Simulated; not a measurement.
Unnamed-code run on a (001) slab of ZrSi2 (parent structure as set up here; 6 atoms in the cell): self-consistent single point.

Method: PBEsol, default PAW files made with PBE (plane waves; the unnamed code).

```xyz
6
Lattice="3.4085 0.0000 0.0000 0.0000 3.4085 0.0000 0.0000 0.0000 20.9684" Properties=species:S:1:pos:R:3 pbc="T T T"
Zr     0.0000     0.0000    13.9684
Zr     1.7042     1.7042     9.7972
Si     0.0000     0.0000     8.4232
Si     1.7042     1.7042     7.0000
Si     1.7042     1.7042    12.5944
Si     0.0000     0.0000    11.1712
```

Reference input (self-consistent single point, DFT, PBEsol, plane waves, default PAW files made with PBE): basis.ecutwfc = 420 eV; kpoints.mp_grid.grid = 7 7 1; hamiltonian.xc = pbesol; hamiltonian.pseudopotentials = {kind: paw} (the program's default PAW files); scf.occupations.method = cold; scf.occupations.width = 0.05 eV. This run's input differs from it in these lines:

Input for the unnamed code:
```diff
@@ -20,3 +20,3 @@
 scf:
-  occupations: { method: cold, width: 0.05 }
+  occupations: { method: cold, width: 0.1 }
 output:
```

Output (repeated stretches shortened):

```
SCF iter   1: F=—  HF=-10742.401189 eV  |F-HF|=—  |Δ(HF+E_count)|=         —  Δρ=5.00e-3  dr2=8.33e-1  ethr=1.77e-3  ⟨swp⟩=8.3  Hψ=1473  notcnv=0
all-band conjugate gradients solve this SCF's bands
preconditioner: auto → LDOS
SCF iter   2: F=—  HF=-10742.381766 eV  |F-HF|=—  |Δ(HF+E_count)|=   1.94e-2  S|Δr|=    0.00e0  Δρ=1.94e-3  dr2=9.41e-2  ethr=1.77e-3  ⟨swp⟩=1.3  Hψ=345  notcnv=0  defer=1
   [... lines left out ...]
SCF iter   8: F=—  HF=-10742.379804 eV  |F-HF|=—  |Δ(HF+E_count)|=   7.82e-7  S|Δr|=    0.00e0  Δρ=1.06e-5  dr2=5.92e-7  ethr=9.63e-9  ⟨swp⟩=2.0  Hψ=386  notcnv=0  defer=3
SCF iter   9: F=—  HF=-10742.379804 eV  |F-HF|=—  |Δ(HF+E_count)|=   1.26e-7  S|Δr|=    0.00e0  Δρ=4.29e-6  dr2=1.07e-7  ethr=2.50e-10  ⟨swp⟩=13.2  Hψ=1366  notcnv=0
SCF iter  10: F=-10742.379804 eV  HF=-10742.379804 eV  |F-HF|=4.77e-9  |Δ(HF+E_count)|=   3.22e-8  S|Δr|=    0.00e0  Δρ=1.46e-6  dr2=1.20e-8  ethr=2.50e-10  ⟨swp⟩=5.4  Hψ=958  notcnv=0
SCF 1 converged in 10 iterations: F = -10742.379804 eV  dr2 = 1.20e-8
Stability not checked (fill_not_monotonic)
Free energy (F): -10742.379804 eV
Internal energy: -10742.368740 eV  (E = F + TS)
E sigma→0 (E₀):  -10742.376116 eV
Entropy (-TS):   -0.011064 eV (-1.844 meV/atom)
Fermi energy:    2.550987 eV
--- Forces (eV/Å), atoms counted from 1 ---
  atom   1  Zr    -0.00000000     0.00000000     0.22416737
  atom   2  Zr     0.00000000     0.00000000    -0.49806976
  atom   3  Si     0.00000000     0.00000000    -0.68737986
  atom   4  Si    -0.00000000     0.00000000     0.88581095
  atom   5  Si     0.00000000     0.00000000    -0.52652777
  atom   6  Si     0.00000000     0.00000000     0.60204525
--- Stress (GPa, compression-positive) ---
       -2.927590       0.000000       0.000000
        0.000000      -2.927590       0.000000
        0.000000       0.000000      -0.823828
  P = ⅓ Tr σ = -2.2263 GPa (-22.263 kbar)
  The stress holds the Pulay correction. Without it, at fixed plane waves, as pw.x and ABINIT print it: P = -2.2391 GPa
```

The run converged in 10 iterations. Against the reference run the free energy stays essentially unchanged (within 1 meV/atom) and the largest force goes from 0.867 to 0.886 eV/Å.

The starting cell was generated: these elements placed on a structure prototype, without a prior relaxation; it need not be a known phase or ordering of this composition. The slab is cut from that crystal, and its faces are unrelaxed. Spin polarisation is off, though cut faces can carry moments; the slab shows no gap. The two faces of this cut differ, and no dipole correction was used.
